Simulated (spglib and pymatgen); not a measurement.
Space group P4/nmm, origin choice 1 (No. 129); a = b = 4.3461 Å, c = 10.4948 Å, α = β = γ = 90.00°

```json
[
 {"atom": "Sm", "site": "2c", "symmetry": "4mm", "x": "0.0000", "y": "0.5000", "z": "0.2490"},
 {"atom": "Al", "site": "2b", "symmetry": "-4m2", "x": "0.5000", "y": "0.5000", "z": "0.5000"},
 {"atom": "Al", "site": "2c", "symmetry": "4mm", "x": "0.5000", "y": "0.0000", "z": "0.1320"},
 {"atom": "Au", "site": "2a", "symmetry": "-4m2", "x": "0.0000", "y": "0.0000", "z": "0.0000"},
 {"atom": "Au", "site": "2c", "symmetry": "4mm", "x": "0.5000", "y": "0.0000", "z": "0.3687"}
]
```

Question: Generate every atomic position in the conventional cell.

Answer: 10 atoms, in fractional coordinates:

```json
[
 {"atom": "Sm", "x": "0.0000", "y": "0.5000", "z": "0.2490"},
 {"atom": "Sm", "x": "0.5000", "y": "0.0000", "z": "0.7510"},
 {"atom": "Al", "x": "0.0000", "y": "0.0000", "z": "0.5000"},
 {"atom": "Al", "x": "0.5000", "y": "0.5000", "z": "0.5000"},
 {"atom": "Al", "x": "0.0000", "y": "0.5000", "z": "0.8680"},
 {"atom": "Al", "x": "0.5000", "y": "0.0000", "z": "0.1320"},
 {"atom": "Au", "x": "0.0000", "y": "0.0000", "z": "0.0000"},
 {"atom": "Au", "x": "0.5000", "y": "0.5000", "z": "0.0000"},
 {"atom": "Au", "x": "0.0000", "y": "0.5000", "z": "0.6313"},
 {"atom": "Au", "x": "0.5000", "y": "0.0000", "z": "0.3687"}
]
```

Coordinates from mp-1078787 of the Materials Project (computed, not measured). (spglib and pymatgen; tolerance 0.01 Å.)
